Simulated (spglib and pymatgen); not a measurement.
Space group Fm-3m (No. 225); a = 8.7133 Å, b = 8.7133 Å, c = 8.7133 Å, α = 90.00°, β = 90.00°, γ = 90.00°

```tsv
atom	site	symmetry	x	y	z
Rb	8c	-43m	0.2500	0.2500	0.2500
Li	4b	m-3m	0.5000	0.5000	0.5000
Y	4a	m-3m	0.0000	0.0000	0.0000
F	24e	4m.m	0.0000	0.0000	0.2518
```

How many optical modes are there at Γ, of which symmetry, and which show in IR and Raman spectra?

Point group m-3m, 10 atoms in the primitive cell, 30 modes. Γ = A1g + Eg + T1g + 2T2g + 5T1u + T2u. Acoustic: T1u. IR active: 4T1u. Raman active: A1g + Eg + 2T2g. Silent: T1g + T2u. (Labels as in phonopy's character tables, standard setting.)

The structure is the DFT-relaxed one (GGA, GGA+U or r2SCAN) of Materials Project entry mp-1110649. By spglib and pymatgen, symprec 0.01 Å.
